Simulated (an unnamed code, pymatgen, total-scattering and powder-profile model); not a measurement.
**Which form of AgB?**

Calculated pattern (pymatgen): kinematic powder X-ray diffraction, neutral independent atoms without anomalous dispersion, Lorentz-polarisation factor of an unpolarised beam without monochromator, no thermal factor. In this Laue class inequivalent planes fall at the same angle; a line is named by one strong member, which may differ between radiations.

Reference patterns for Fe Kα (mean) X-rays, λ = 1.93735 Å (the strongest 22 lines at most, each phase's strongest in the range = 100):

A. AgB: R-3m, a = 3.008 Å, c = 19.121 Å, 12 atoms in the cell, 7.89 g/cm³.

```
2θ (°)   d (Å)      I     hkl
 17.48  6.3736   52.6     003
 35.39  3.1868   36.0     006
 44.09  2.5810   95.8     101
 45.34  2.5132    6.7     012
 50.11  2.2873   98.2     104
 53.48  2.1529  100.0     015
 54.25  2.1245   31.8     009
 66.74  1.7611   13.7     018
 77.87  1.5414   26.8  1 0 10
```

B. AgB: Imma, a = 3.110 Å, b = 6.223 Å, c = 6.008 Å, 8 atoms in the cell, 6.78 g/cm³.

d 4.322 Å (2.5, 011), d 3.112 Å (61, 020), d 3.004 Å (57, 002), d 2.762 Å (100, 101), d 2.161 Å (55, 022), d 2.066 Å (87, 121), d 1.684 Å (23, 103), d 1.556 Å (9.3, 040), d 1.555 Å (9.3, 200)

All phases are invented structures, not known compounds.

Simulated profile: kinematic lines, pseudo-Voigt shape with a Gaussian part from the instrument and a Lorentzian part 0.9λ/(D cos θ) + 4ε tan θ from the sample; no absorption or asymmetry.

The scan: X-rays of λ = 0.6887 Å; 2° to 30° in steps of 0.005°; instrument width H² = U tan²θ + V tan θ + W with U = 0.00198, V = -0.000133, W = 0.000127 deg²; strongest peak 100000 counts, Poisson noise, background 1 % of it at low angle. Picked peaks:

```
2θ (°)  height
 9.140     2.4
12.707    61.1
13.166    57.1
14.324   100.0
18.337    58.8
19.192    93.3
23.602    25.6
25.581    20.5
26.511    10.0
26.892    29.1
28.671    13.7
28.872    23.3
29.443    28.8
```

Q: Which form is this?

B (AgB, Imma): its lines 020 (d = 3.112 Å) at 12.71°, 002 (d = 3.004 Å) at 13.17°, 101 (d = 2.762 Å) at 14.32° and 121 (d = 2.066 Å) at 19.19° stand free of the others.

The sample is form B alone (crystallites of 25 nm).

Measured cost of this study's runs, whether or not they are used above (AgB), all on 4 threads of Intel Xeon Platinum 8375C at 2.90GHz (Ice Lake), shared host:

| program | run | level | atoms | k-mesh | cutoff | runs | wall time |
| --- | --- | --- | --- | --- | --- | --- | --- |
| pymatgen | X-ray powder pattern | – | – | – | – | 2 | 1.2 s each |
| unnamed code | cell relaxation | PBE | 4 | 12×12×12 | 420 eV | 1 | 30 s |
| unnamed code | cell relaxation | PBE | 8 | 4×9×6 | 420 eV | 1 | 54 s |

[Logs are printed without paths, hosts, clocks, repeated set-up lines and the standing remarks that a program may print on its own settings, such as how far it seeks lower states.]

[A formula made up here can match a known compound.]
